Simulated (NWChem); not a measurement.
System: C$_{2}$H$_{10}$BN; SMILES of its parts CBC.N

```xyz
14

B     -0.1113    -0.4536     0.0000
H      0.0273    -1.6809     0.0000
C     -0.7729     0.1063    -1.3642
H     -0.8294     1.2116    -1.4013
H     -0.2579    -0.2271    -2.2844
H     -1.8113    -0.2548    -1.4506
C     -0.7729     0.1063     1.3642
H     -0.8294     1.2116     1.4013
H     -1.8113    -0.2548     1.4506
H     -0.2579    -0.2271     2.2844
N      1.4570     0.0852     0.0000
H      1.9563    -0.2448     0.8267
H      1.9563    -0.2448    -0.8267
H      1.4892     1.1069     0.0000
```
Atoms are numbered in this order, from 1.

Results from NWChem. Pople sets run with spherical d functions. All runs use the structure optimised with PBE0/def2-SVP. No frequency run checked for a minimum. Total energies compare along this basis series because the functional is fixed.

```csv
level,basis functions,energy (Ha),highest occupied level (eV),orbital gap (eV),dipole (D)
TPSS/STO-3G,30,-159.9387,-4.14,10.92,5.69
TPSS/3-21G,56,-161.0141,-5.78,6.83,5.29
TPSS/6-31G*,76,-161.8784,-5.85,6.44,5.00
TPSS/6-31+G*,92,-161.8866,-6.12,5.06,4.93
TPSS/6-311G**,132,-161.9370,-6.14,5.83,4.91
TPSS/6-311++G**,158,-161.9387,[?],5.03,[?]
```

### Question
Complete the blanks.

### Answer

- TPSS/6-311++G**, highest occupied level (eV): -6.19
- TPSS/6-311++G**, dipole (D): 4.83
